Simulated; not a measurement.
# The 2H-HfCl2 bilayer (2H stacking) under a gate

How does the 2H-HfCl2 bilayer (2H stacking) take up charge from its gate?

Method: plane-wave DFT, PBE-D3(BJ), built-in PAW.

### Step 1. The starting structure

The cell holds 6 atoms: 4 Cl and 2 Hf. Cell: a = 3.561 Å, b = 3.561 Å, c = 51.217 Å, α = 90.0°, β = 90.0°, γ = 120.0°. Regions: layer 1: 2H-HfCl2, 3 atoms (2 Cl and 1 Hf); layer 2: 2H-HfCl2, 3 atoms (2 Cl and 1 Hf). Vacuum lies along c.

### Step 2. Relaxing the slab

The starting cell is a guess, so the in-plane lattice and the atoms are relaxed first, with the slab cut off from its images along the normal.

Input file input.yaml:

```yaml
crystal:
  lattice:
    - [3.5607, 0.0, 0.0]
    - [-1.78035, 3.0836566553, 0.0]
    - [0.0, 0.0, 51.2169069182]
  atoms:
    - { symbol: Cl, position: [0.3333333333, 0.6666666667, 0.4012346945] }
    - { symbol: Hf, position: [0.0, 0.0, 0.4354856252] }
    - { symbol: Cl, position: [0.3333333333, 0.6666666667, 0.4697365559] }
    - { symbol: Cl, position: [0.0, 0.0, 0.5302634441] }
    - { symbol: Hf, position: [0.3333333333, 0.6666666667, 0.5645143748] }
    - { symbol: Cl, position: [0.0, 0.0, 0.5987653055] }
  periodic: [true, true, false]
kpoints:
  mp_grid: { grid: [12, 12, 1] }
hamiltonian:
  xc: pbe
  dispersion: d3bj
scf:
  occupations: { method: fermi_dirac, width: 0.05 }
  convergence: { dr2_threshold: 1.0e-09 }
relax:
  f_tol: 0.004
  max_steps: 90
  cell: {}
output:
  write_potential: true
  write_density: true
  volumetric_format: npy
```

Run with:

```bash
> dft run input.yaml --threads 4 --pin off --max-ram 16384MiB --backend cpu --events-out ev --progress --plain --runs-dir out
```

Numbers of over 12 decimals in the logs are rounded to 6 here.

What it wrote:

```text
Warning: relax.cell: scf.convergence.dr2_threshold = 1e-9 eV is looser than the 1.48261652909e-10 eV advised for a relaxation that steers and ends on the stress (1e-10 eV for each atom of the cell: 6, times the square of relax.cell.stress_2d_tol = 0.05 N/m over 20.1 Å (the atoms' height at the walk's start and 5 Å past either face), 2.485e-2 GPa, over a crystal's default 0.05). What an SCF threshold leaves in a stress goes as its square root, and in the free energy as the threshold itself, and one threshold admits the most on a small cell: [figures from the program's tests cut] Set scf.convergence.dr2_threshold to 1.48261652909e-10 eV or tighter. [rest of the remark cut]
Engine: dft, aarch64-unknown-linux-gnu
Pseudopotentials: kind: paw
Pseudopotential: Cl, paw, valence charge 7, recommended cutoff 420 eV (normal), Cl.paw
Pseudopotential: Hf, paw, valence charge 26, recommended cutoff 420 eV (normal), Hf.paw
Functional definition: PBE
  parameter kappa = 0.804
  parameter beta = 0.066725
  exchange = pbe_x(kappa = kappa, mu = beta*pi^2/3)
  correlation = pbe_c(beta = beta)
Crystal: 6 atoms, lattice volume = 562.360 Å³
Basis set: ecut = 420 eV, 10845 PW (Γ), exchange–correlation on 48×48×720 points (8 copies of the dense FFT grid, shifted against one another)
Bands: 48, of which v1, the nominal top of the filled ones, is band 40 counted from 1 (39 counted from 0)
Symmetry: 12 space group operations
Space group: P-3m1 (ITA 164), of the structure as read, at distance tolerance 8.3e-5 Å
k-points: 19 of 144
Non-local potential: Cl, projectors of the file, l = 0: 2, l = 1: 2, l = 2: 2
Non-local potential: Hf, projectors of the file, l = 0: 3, l = 1: 2, l = 2: 2, l = 3: 3
PAW form: soft (Blöchl's): semilocal exchange-correlation on the pseudo side does not see the compensation charge
PAW one-centre angular grid: Cl, 110 points (default); XC on 64 Gauss nodes
PAW one-centre angular grid: Hf, 590 points (default); XC on 64 Gauss nodes
Initial density: superposition of atomic densities (neutral atoms: chi_scale 0, normalization atom), corrected by the library's trained network
Initial wavefunctions: pseudopotential atomic-orbital guess
Functional: x = pbe(κ = 0.804, μ = 0.219515), c = pbe(β = 0.066725)
SCF iter   1: F=—  HF=-35770.456932 eV  |F-HF|=—  |Δ(HF+E_count)|=         —  Δρ=2.21e-3  dr2=3.76e-2  ethr=1.77e-3  ⟨swp⟩=12.1  Hψ=4993  notcnv=0
preconditioner: auto → Resta (q_TF=auto, 1.971 Å⁻¹)  ε∞=2.0  [insulator: Δε(μ)=1.051 eV  Ē_g=12.405 eV  σ=0.050 eV  W_gap=1.00  n_scr=32 (ndim 8)  ℏωp=12.5 eV  f_vac=0.742  D(μ)=0.00/eV (n_scr^D=0)  ε∞_Penn≈2.0  vacuum switching on, ρ_ref=1.1e-2 e/Å³]
SCF iter   2: F=—  HF=-35770.457223 eV  |F-HF|=—  |Δ(HF+E_count)|=   2.91e-4  Δρ=1.06e-3  dr2=7.66e-3  ethr=4.70e-5  ⟨swp⟩=3.2  Hψ=2452  notcnv=0  defer=39
SCF iter   3: F=—  HF=-35770.458640 eV  |F-HF|=—  |Δ(HF+E_count)|=   1.42e-3  Δρ=4.63e-4  dr2=2.40e-3  ethr=9.58e-6  ⟨swp⟩=3.4  Hψ=1927  notcnv=0  defer=39
SCF iter   4: F=—  HF=-35770.458860 eV  |F-HF|=—  |Δ(HF+E_count)|=   2.20e-4  Δρ=1.49e-4  dr2=2.10e-4  ethr=3.00e-6  ⟨swp⟩=3.7  Hψ=2009  notcnv=0  defer=39
SCF iter   5: F=—  HF=-35770.458892 eV  |F-HF|=—  |Δ(HF+E_count)|=   3.19e-5  Δρ=6.29e-5  dr2=4.37e-5  ethr=2.63e-7  ⟨swp⟩=3.1  Hψ=1570  notcnv=0  defer=39
SCF iter   6: F=—  HF=-35770.458867 eV  |F-HF|=—  |Δ(HF+E_count)|=   2.53e-5  Δρ=1.74e-5  dr2=2.00e-6  ethr=5.47e-8  ⟨swp⟩=3.2  Hψ=1829  notcnv=0  defer=39
SCF iter   7: F=—  HF=-35770.458933 eV  |F-HF|=—  |Δ(HF+E_count)|=   6.64e-5  Δρ=7.02e-6  dr2=2.05e-7  ethr=2.51e-9  ⟨swp⟩=3.3  Hψ=2122  notcnv=0  defer=39
SCF iter   8: F=—  HF=-35770.458934 eV  |F-HF|=—  |Δ(HF+E_count)|=   4.88e-7  Δρ=2.86e-6  dr2=2.88e-8  ethr=2.57e-10  ⟨swp⟩=3.4  Hψ=2007  notcnv=0  defer=39
SCF iter   9: F=—  HF=-35770.458934 eV  |F-HF|=—  |Δ(HF+E_count)|=   2.02e-7  Δρ=4.53e-7  dr2=1.24e-9  ethr=3.60e-11  ⟨swp⟩=3.0  Hψ=1834  notcnv=0  defer=39
SCF iter  10: F=-35770.458934 eV  HF=-35770.458934 eV  |F-HF|=5.09e-10  |Δ(HF+E_count)|=  7.42e-10  Δρ=1.12e-7  dr2=3.68e-11  ethr=1.25e-12  ⟨swp⟩=11.7  Hψ=7316  notcnv=0
SCF 1 converged in 10 iterations: F = -35770.458934 eV  dr2 = 3.68e-11
  greatest PAW one-centre occupation: 0.998 electrons in one spin orbital (limit 2), on the Hf atom at site 4 (counted from 0), in its partial waves of l = 3
relax step   1: F+E_penalty+E_count = -35770.45893382 eV  Δ(F+E_penalty+E_count) = +0.000e0 eV  max|allowed force component| = 8.054e-1 eV/Å  Δτ_max = 0.0000 Å  P = -15.301 N/m  Ω = 562.360 Å³  fix = [c, alpha, beta]  reactions: c -0.000 N/m  (10 SCF iters, accepted)
Crystal: 6 atoms, lattice volume = 507.866 Å³
Basis set: ecut = 420 eV, 9987 PW (Γ), exchange–correlation on 48×48×720 points (8 copies of the dense FFT grid, shifted against one another)
Initial density: handed on by an earlier stage of this run
Initial wavefunctions: those handed on with the density
iter 1 solved again at ethr=8.24e-4 eV; its pass at ethr=3.10e-3 eV (dr2=6.59e-1 eV) is discarded
SCF iter   1: F=—  HF=-35771.338854 eV  |F-HF|=—  |Δ(HF+E_count)|=         —  Δρ=5.62e-3  dr2=6.58e-1  ethr=8.24e-4  ⟨swp⟩=2.0  Hψ=6008  notcnv=0
preconditioner: auto → Resta (q_TF=auto, 2.005 Å⁻¹)  ε∞=2.1  [insulator: Δε(μ)=1.278 eV  Ē_g=12.860 eV  σ=0.050 eV  W_gap=1.00  n_scr=32 (ndim 8)  ℏωp=13.2 eV  f_vac=0.744  D(μ)=0.00/eV (n_scr^D=0)  ε∞_Penn≈2.1  vacuum switching on, ρ_ref=1.2e-2 e/Å³]
SCF iter   2: F=—  HF=-35771.201526 eV  |F-HF|=—  |Δ(HF+E_count)|=   1.37e-1  Δρ=2.35e-3  dr2=4.06e-2  ethr=8.22e-4  ⟨swp⟩=4.2  Hψ=1662  notcnv=0
SCF iter   3: F=—  HF=-35771.190328 eV  |F-HF|=—  |Δ(HF+E_count)|=   1.12e-2  Δρ=9.72e-4  dr2=4.29e-3  ethr=5.07e-5  ⟨swp⟩=3.1  Hψ=2162  notcnv=0  defer=44
SCF iter   4: F=—  HF=-35771.190078 eV  |F-HF|=—  |Δ(HF+E_count)|=   2.50e-4  Δρ=2.19e-4  dr2=2.62e-4  ethr=5.37e-6  ⟨swp⟩=2.9  Hψ=1774  notcnv=0  defer=44
SCF iter   5: F=—  HF=-35771.190137 eV  |F-HF|=—  |Δ(HF+E_count)|=   5.89e-5  Δρ=7.34e-5  dr2=5.73e-5  ethr=3.28e-7  ⟨swp⟩=3.4  Hψ=1872  notcnv=0  defer=44
SCF iter   6: F=—  HF=-35771.190155 eV  |F-HF|=—  |Δ(HF+E_count)|=   1.79e-5  Δρ=4.47e-5  dr2=4.61e-5  ethr=7.16e-8  ⟨swp⟩=3.5  Hψ=1915  notcnv=0  defer=44
SCF iter   7: F=—  HF=-35771.190149 eV  |F-HF|=—  |Δ(HF+E_count)|=   5.09e-6  Δρ=2.00e-5  dr2=6.97e-6  ethr=5.76e-8  ⟨swp⟩=2.9  Hψ=1148  notcnv=0  defer=44
SCF iter   8: F=—  HF=-35771.190215 eV  |F-HF|=—  |Δ(HF+E_count)|=   6.52e-5  Δρ=5.41e-6  dr2=4.18e-7  ethr=8.71e-9  ⟨swp⟩=3.1  Hψ=1607  notcnv=0  defer=44
[...]
SCF iter   6: F=—  HF=-35771.255705 eV  |F-HF|=—  |Δ(HF+E_count)|=   3.50e-6  Δρ=3.70e-5  dr2=4.94e-6  ethr=1.54e-7  ⟨swp⟩=3.8  Hψ=2002  notcnv=0  defer=3
SCF iter   7: F=—  HF=-35771.255764 eV  |F-HF|=—  |Δ(HF+E_count)|=   5.95e-5  Δρ=6.94e-6  dr2=2.05e-7  ethr=6.18e-9  ⟨swp⟩=3.1  Hψ=1983  notcnv=0  defer=3
SCF iter   8: F=—  HF=-35771.255764 eV  |F-HF|=—  |Δ(HF+E_count)|=   5.35e-8  Δρ=4.06e-6  dr2=6.07e-8  ethr=2.56e-10  ⟨swp⟩=3.6  Hψ=2357  notcnv=0  defer=3
SCF iter   9: F=—  HF=-35771.255764 eV  |F-HF|=—  |Δ(HF+E_count)|=   7.78e-8  Δρ=1.16e-6  dr2=5.55e-9  ethr=7.59e-11  ⟨swp⟩=2.9  Hψ=1863  notcnv=0  defer=2
SCF iter  10: F=-35771.255764 eV  HF=-35771.255764 eV  |F-HF|=3.42e-10  |Δ(HF+E_count)|=   2.42e-9  Δρ=2.15e-7  dr2=2.35e-10  ethr=1.25e-12  ⟨swp⟩=13.3  Hψ=8359  notcnv=0
SCF 3 converged in 10 iterations: F = -35771.255764 eV  dr2 = 2.35e-10
relax step   3: F+E_penalty+E_count = -35771.25576448 eV  Δ(F+E_penalty+E_count) = -6.555e-2 eV  max|allowed force component| = 3.050e-1 eV/Å  Δτ_max = 0.1928 Å  P = +1.918 N/m  Ω = 476.360 Å³  energy of the carried Pulay correction = +1.830e-3 eV  fix = [c, alpha, beta]  reactions: c +0.000 N/m  (10 SCF iters, accepted)
[...]
relax step   4: F+E_penalty+E_count = -35771.28913621 eV  Δ(F+E_penalty+E_count) = -3.337e-2 eV  max|allowed force component| = 3.151e-2 eV/Å  Δτ_max = 0.1460 Å  P = -0.292 N/m  Ω = 488.467 Å³  energy of the carried Pulay correction = +1.554e-3 eV  fix = [c, alpha, beta]  reactions: c -0.000 N/m  (10 SCF iters, accepted)
[...]
relax step   5: F+E_penalty+E_count = -35771.29160451 eV  Δ(F+E_penalty+E_count) = -2.468e-3 eV  max|allowed force component| = 1.238e-2 eV/Å  Δτ_max = 0.0412 Å  P = -0.060 N/m  Ω = 488.001 Å³  energy of the carried Pulay correction = +1.565e-3 eV  fix = [c, alpha, beta]  reactions: c -0.000 N/m  (9 SCF iters, accepted)
[...]
relax step   6: F+E_penalty+E_count = -35771.29211328 eV  Δ(F+E_penalty+E_count) = -5.088e-4 eV  max|allowed force component| = 9.574e-3 eV/Å  Δτ_max = 0.0373 Å  P = -0.039 N/m  Ω = 488.025 Å³  energy of the carried Pulay correction = +1.564e-3 eV  fix = [c, alpha, beta]  reactions: c -0.000 N/m  (9 SCF iters, accepted)
[...]
relax step   7: F+E_penalty+E_count = -35771.29217104 eV  Δ(F+E_penalty+E_count) = -5.777e-5 eV  max|allowed force component| = 3.553e-3 eV/Å  Δτ_max = 0.0074 Å  P = +0.026 N/m  Ω = 487.857 Å³  energy of the carried Pulay correction = +1.568e-3 eV  fix = [c, alpha, beta]  reactions: c +0.000 N/m  (8 SCF iters, accepted)
Initial wavefunctions: pseudopotential atomic-orbital guess (no wavefunctions were taken with the density)
iter 1 solved again at ethr=1.41e-7 eV; its pass at ethr=3.10e-3 eV (dr2=1.13e-4 eV) is discarded
SCF iter   1: F=—  HF=-35771.290785 eV  |F-HF|=—  |Δ(HF+E_count)|=         —  Δρ=4.10e-5  dr2=9.58e-7  ethr=1.41e-7  ⟨swp⟩=6.9  Hψ=9933  notcnv=0
preconditioner: auto → Resta (q_TF=auto, 2.018 Å⁻¹)  ε∞=2.1  [insulator: Δε(μ)=0.899 eV  Ē_g=12.845 eV  σ=0.050 eV  W_gap=1.00  n_scr=32 (ndim 8)  ℏωp=13.4 eV  f_vac=0.741  D(μ)=0.00/eV (n_scr^D=0)  ε∞_Penn≈2.1  vacuum switching on, ρ_ref=1.2e-2 e/Å³]
SCF iter   2: F=—  HF=-35771.290650 eV  |F-HF|=—  |Δ(HF+E_count)|=   1.35e-4  Δρ=3.34e-5  dr2=3.00e-6  ethr=1.20e-9  ⟨swp⟩=4.1  Hψ=2756  notcnv=0
SCF iter   3: F=—  HF=-35771.290649 eV  |F-HF|=—  |Δ(HF+E_count)|=   5.45e-7  Δρ=1.46e-5  dr2=3.09e-7  ethr=1.20e-9  ⟨swp⟩=2.8  Hψ=1856  notcnv=0
SCF iter   4: F=—  HF=-35771.290649 eV  |F-HF|=—  |Δ(HF+E_count)|=   2.01e-7  Δρ=5.82e-6  dr2=1.03e-7  ethr=3.86e-10  ⟨swp⟩=3.1  Hψ=2131  notcnv=0
SCF iter   5: F=—  HF=-35771.290649 eV  |F-HF|=—  |Δ(HF+E_count)|=   2.46e-8  Δρ=1.63e-6  dr2=2.99e-9  ethr=1.29e-10  ⟨swp⟩=2.9  Hψ=1828  notcnv=0
SCF iter   6: F=-35771.290649 eV  HF=-35771.290649 eV  |F-HF|=5.75e-10  |Δ(HF+E_count)|=   5.33e-9  Δρ=3.74e-7  dr2=5.72e-10  ethr=1.25e-12  ⟨swp⟩=16.9  Hψ=8702  notcnv=0
SCF 8 converged in 6 iterations: F = -35771.290649 eV  dr2 = 5.72e-10
relax step   8: F+E_penalty+E_count = -35771.29064948 eV  Δ(F+E_penalty+E_count) = +1.522e-3 eV  max|allowed force component| = 3.823e-3 eV/Å  Δτ_max = 0.0000 Å  P = +0.024 N/m  Ω = 487.857 Å³  fix = [c, alpha, beta]  reactions: c +0.000 N/m  stress off target by 2.44e-2 N/m on what of the cell is left free  SCF on the basis re-selected at this cell (its energy is not comparable with the rows above)  (6 SCF iters)
basis re-selected at this cell: Δ(F+E_penalty+E_count) = +1.522e-3 eV, ΔP = -0.001 N/m vs the last step (what re-selecting the basis moved, of the pressure what is left beyond the Pulay correction that the steps carried, after the strain that the cell walked since its last selection, with what the two solves' SCF thresholds leave and, on support functions, any second-order correction that the steps lacked; it is no m [...]
SCF converged after 6 iterations
Free energy (F): -35771.290649 eV
Harris-Foulkes:  -35771.290649 eV  (|F-HF|=5.75e-10)
Internal energy: -35771.290637 eV  (E = F + TS)
E sigma→0 (E₀):  -35771.290643 eV
Entropy (-TS):   -0.000013 eV (-0.002 meV/atom)
Fermi energy:    -3.278732 eV
--- Per-component energies (eV) ---
  E_band       = -1573.624238
  E_kinetic    = 1495.082119
  E_local      = -553025.891067  (includes V_loc(G=0)·N_el)
  E_nonlocal   = -2375.586220
  E_hartree    = 275244.162840
  E_xc         = -1029.172193
  E_vxc        = -1022.045896  (∫ρ·V_xc dr)
  E_paw        = -16489.185966  (= ΣΔE_a)
  E_vpaw       = 2866.481826  (= ΣTr[D̂ρ^β])
  E_aug_tail   = 0.000353  (compensation charges beyond the density's cutoff)
  E_ewald      = 260410.855126
  E_disp       = -1.555629  (pairwise vdW)
  E_smearing   = -0.000013  (= −TS)
  E_closure    = -0.000000  (closes the sum)
  Σ components = -35771.290649   (vs F -35771.290649, Δ=0.00e0)
--- Forces (eV/Å), atoms counted from 1 ---
  atom   1  Cl     0.00000000     0.00000000    -0.00282989
  atom   2  Hf    -0.00000000     0.00000000    -0.00176153
  atom   3  Cl     0.00000000     0.00000000     0.00382277
  atom   4  Cl    -0.00000000    -0.00000000    -0.00382277
  atom   5  Hf     0.00000000    -0.00000000     0.00176153
  atom   6  Cl    -0.00000000    -0.00000000     0.00282989
  max |Σ_I F_I| component: 2.31e-18 eV/Å
--- 2D stress c σ (N/m, compression-positive) ---
        0.024412      -0.000000       0.000000
        0.000000       0.024412       0.000000
        0.000000       0.000000       0.000000
  P = ½ c Tr σ = 0.0244 N/m
--- Band table (eV; the first three rows and the last of 19) ---
  k-point 0: bands = [... 36 lower, -8.0884, -8.0884, -4.7243, -4.4157, -2.3614, -2.3614, -2.3218, -2.3218, ... 4 higher]
  k-point 1: bands = [... 36 lower, -8.2090, -8.1766, -4.6703, -4.4294, -2.4920, -2.4702, -2.2568, -2.2143, ... 4 higher]
  k-point 2: bands = [... 36 lower, -8.3746, -8.3522, -4.6047, -4.5339, -2.7147, -2.5280, -1.9237, -1.8768, ... 4 higher]
  k-point 18: bands = [... 36 lower, -9.3091, -9.3091, -3.7301, -3.6833, -1.5102, -1.1307, -1.0434, -1.0434, ... 4 higher]
  the weakly bound empty levels are not read free of the cell's end (no_gap_told)
--- Relaxed structure (7 steps of the walk, 7 accepted, 1 SCFs on fresh bases) ---
  F+E_penalty+E_count = -35771.29064948 eV   max|allowed force component| = 3.823e-3 eV/Å   (the final SCF, on the basis selected at the relaxed cell)
  cell:  # Å, volume = 487.8570 Å³
    - [3.316456, 0, 0]
    - [-1.658228, 2.872135, 0]
    - [0, 0, 51.2169069182]
  atoms:
    - { symbol: Cl, position: [0.333333, 0.666667, 0.402407] }
    - { symbol: Hf, position: [9.680566342247161e-18, -5.088522196306343e-17, 0.436291] }
    - { symbol: Cl, position: [0.333333, 0.666667, 0.470081] }
    - { symbol: Cl, position: [9.068318462611682e-18, -5.0885221963063406e-17, 0.529919] }
    - { symbol: Hf, position: [0.333333, 0.666667, 0.563709] }
    - { symbol: Cl, position: [8.6276739422034e-18, -5.088522196306341e-17, 0.597593] }
```

Wall time 73 s (4 threads of Arm Neoverse V1, shared host); peak memory 1.2 GiB.

Relaxation path:

```
step  energy less that of the first step (eV)  largest force component (eV/Å)  volume (Å³)
   1                                   0.0000                          0.8054       562.36
   2                                  -0.7313                          0.5025       507.87
   3                                  -0.7968                          0.3050       476.36
   4                                  -0.8302                          0.0315       488.47
   5                                  -0.8327                          0.0124       488.00
   6                                  -0.8332                          0.0096       488.02
   7                                  -0.8332                          0.0036       487.86
  8*                                  -0.8317                          0.0038       487.86
```

Relaxation steps marked * repeat the geometry before them on a plane-wave basis chosen anew for their cell, so energy and pressure can jump there.

Forces are held to the 12 operations that the run works with; a distortion that breaks them can't arise in this run.

```
cell as run  before  after  change
      a (Å)   3.561  3.316  -6.9 %
      b (Å)   3.561  3.316  -6.9 %
```

The atoms that moved most (Å, along periodic axes as changes of fractional coordinates times the final cell, across vacuum about the mean position):

```
atom     dx     dy      dz  length
 Cl6  0.000  0.000  -0.060   0.060
 Cl1  0.000  0.000   0.060   0.060
 Hf2  0.000  0.000   0.041   0.041
 Hf5  0.000  0.000  -0.041   0.041
 Cl4  0.000  0.000  -0.018   0.018
 Cl3  0.000  0.000   0.018   0.018
```

Final coordinates:

```xyz
6
Lattice="3.3165 0.0000 0.0000 -1.6582 2.8721 0.0000 0.0000 0.0000 51.2169" Properties=species:S:1:pos:R:3
Cl    0.0000    1.9148   20.6101
Hf    0.0000    0.0000   22.3455
Cl    0.0000    1.9148   24.0761
Cl    0.0000    0.0000   27.1408
Hf    0.0000    1.9148   28.8714
Cl    0.0000    0.0000   30.6069
```

The lattice constant a goes from 3.561 to 3.316 Å.

(Part 1 of 3 ends here.)

[Logs are printed without paths, hosts, clocks, repeated set-up lines and the standing remarks that a program may print on its own settings, such as how far it seeks lower states.]

[Hosts, paths, dates, database ids (printed as entryN), source tags and the programs' standing remarks are cut or masked in the printed files.]

[Maps of the electrostatic potential energy from the program leave out the sawtooth potential of an applied field or a dipole correction, so their vacuum need not be flat; planar profiles and work functions include it.]
